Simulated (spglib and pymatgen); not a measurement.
## Mg₃Si₄H₂O₁₂: one structure

An unreduced description of a crystal follows.

```cif
data_H2Mg3O12Si4
_chemical_formula_sum 'H2 Mg3 O12 Si4'
_space_group_name_H-M_alt 'P 1'
_space_group_IT_number 1
_cell_length_a 5.34614
_cell_length_b 12.21340
_cell_length_c 5.34131
_cell_angle_alpha 58.983
_cell_angle_beta 120.191
_cell_angle_gamma 86.771
loop_
_space_group_symop_operation_xyz
  'x, y, z'
loop_
_atom_site_label
_atom_site_type_symbol
_atom_site_fract_x
_atom_site_fract_y
_atom_site_fract_z
_atom_site_occupancy
H1 H 0.09341 0.64231 0.01667 1
H2 H 0.34415 0.06909 0.96363 1
Mg1 Mg 0.21878 0.85570 0.99015 1
Mg2 Mg 0.55157 0.85579 0.65667 1
Mg3 Mg 0.88599 0.85561 0.32363 1
O1 O 0.33128 0.73762 0.51900 1
O2 O 0.21550 0.20548 0.21989 1
O3 O 0.74278 0.50567 0.23896 1
O4 O 0.73820 0.20398 0.26571 1
O5 O 0.99156 0.74469 0.84081 1
O6 O 0.69936 0.50742 0.71459 1
O7 O 0.44600 0.96671 0.13949 1
O8 O 0.10628 0.97378 0.46130 1
O9 O 0.22206 0.50592 0.76041 1
O10 O 0.77219 0.97353 0.79554 1
O11 O 0.69478 0.20573 0.74134 1
O12 O 0.66537 0.73787 0.18476 1
Si1 Si 0.83205 0.56489 0.47385 1
Si2 Si 0.60551 0.14651 0.50645 1
Si3 Si 0.93887 0.14673 0.17303 1
Si4 Si 0.49869 0.56467 0.80727 1
```

Problem. Determine the space group and list the independent atoms.

Solution. Triclinic, point group -1, Pearson symbol aP21; the primitive cell holds 21 atoms. Sites, in one of the equivalent choices of origin:

Space group P-1 (No. 2); a = 5.328 Å, b = 5.341 Å, c = 9.623 Å, α = 79.82°, β = 84.10°, γ = 60.14°

| atom | site | symmetry | x | y | z |
|---|---|---|---|---|---|
| Mg | 1a | -1 | 0.0000 | 0.0000 | 0.0000 |
| Mg | 2i | 1 | 0.6671 | 0.6662 | 0.0001 |
| Si | 2i | 1 | 0.0111 | 0.7538 | 0.7090 |
| Si | 2i | 1 | 0.3225 | 0.5796 | 0.2908 |
| H | 2i | 1 | 0.3388 | 0.0615 | 0.7866 |
| O | 2i | 1 | 0.3288 | 0.6302 | 0.1178 |
| O | 2i | 1 | 0.3382 | 0.0331 | 0.8890 |
| O | 2i | 1 | 0.9944 | 0.2983 | 0.1181 |
| O | 2i | 1 | 0.1323 | 0.8956 | 0.3483 |
| O | 2i | 1 | 0.1740 | 0.3748 | 0.3500 |
| O | 2i | 1 | 0.6535 | 0.4172 | 0.3498 |

Structure: Materials Project mp-696497, relaxed with DFT. By spglib and pymatgen, symprec 0.01 Å.
